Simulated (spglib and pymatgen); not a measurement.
Total pair distribution g(r) of the ideal crystal, all pairs weighted alike, broadened by a Gaussian of σ = 0.08 Å:

(r (Å), g(r)): (2.0, 0.00); (2.1, 0.03); (2.2, 0.57); (2.3, 2.28); (2.4, 2.19); (2.5, 1.96); (2.6, 1.86); (2.7, 0.48); (2.8, 0.55); (2.9, 1.57); (3.0, 1.08); (3.1, 0.65); (3.2, 0.63); (3.3, 0.27); (3.4, 0.78); (3.5, 1.13); (3.6, 0.78); (3.7, 1.58); (3.8, 2.52); (3.9, 2.52); (4.0, 1.13); (4.1, 0.91); (4.2, 0.79); (4.3, 0.41); (4.4, 0.65); (4.5, 0.77); (4.6, 0.91); (4.7, 1.20); (4.8, 1.09); (4.9, 0.90); (5.0, 0.66); (5.1, 0.20); (5.2, 0.02); (5.3, 0.20); (5.4, 1.06); (5.5, 1.72); (5.6, 1.32); (5.7, 1.07); (5.8, 1.67); (5.9, 1.46); (6.0, 0.52)

Question: Which structure gives this pair distribution?
A) Pb2ClOF, Cmme (No. 67), a = 5.8302 Å, b = 12.8200 Å, c = 5.8688 Å, α = β = γ = 90.00°
B) Cs2PbClF6, Fm-3m (No. 225), a = b = c = 9.9494 Å, α = β = γ = 90.00°
C) HgPb2(ClO)2, C2/m (No. 12), a = 11.9839 Å, b = 3.9925 Å, c = 7.9111 Å, α = γ = 90.00°, β = 122.46°
D) Pb2BrOF, Cmme (No. 67), a = 5.9103 Å, b = 13.1875 Å, c = 5.9385 Å, α = β = γ = 90.00°

Answer: A, Pb2ClOF, Cmme (No. 67), a = 5.8302 Å, b = 12.8200 Å, c = 5.8688 Å, α = β = γ = 90.00°

Other candidates: Pb2BrOF, DFT-relaxed, Materials Project mp-1206495; Cs2PbClF6, DFT-relaxed, Materials Project mp-989549; HgPb2(ClO)2, DFT-relaxed, Materials Project mp-546862.

Coordinates from mp-23104 of the Materials Project (computed, not measured). By spglib and pymatgen, symprec 0.01 Å.
